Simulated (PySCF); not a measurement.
Gas-phase reaction: 2 SiCl₃NH₂ + 2 NH₃ + 2 SiH₃ → 4 SiH₂ClNH₂ + Cl₂

Energies from PySCF, thermal terms from the rigid-rotor harmonic-oscillator model, ideal gas at 1 bar. † marks an energy on the PBE0/def2-TZVP geometry and frequencies; other levels use their own. 6-31G* has spherical d functions here. Open shells (unrestricted): SiH₃ (multiplicity 2); the rest are closed-shell singlets. B3LYP is the form with VWN-RPA correlation. SiCl₃NH₂, SiH₂ClNH₂: computed as isolated molecules; such fragments, hydroxides, amides, oligomers or adducts are transient or little studied in the gas.

| level | ΔH°(298 K), kJ |
|---|---|
| B3LYP/def2-TZVP† | [?] |
| HF/6-31G* | -9 |
| PBE/def2-SVP | -48 |
| PBE/def2-TZVP† | [?] |
| PBE0/def2-QZVP† | [?] |
| PBE0/def2-SVP† | -34 |

Task: Complete the blanks.

Result: 
- B3LYP/def2-TZVP†, ΔH°(298 K), kJ: -83
- PBE/def2-TZVP†, ΔH°(298 K), kJ: -63
- PBE0/def2-QZVP†, ΔH°(298 K), kJ: -56
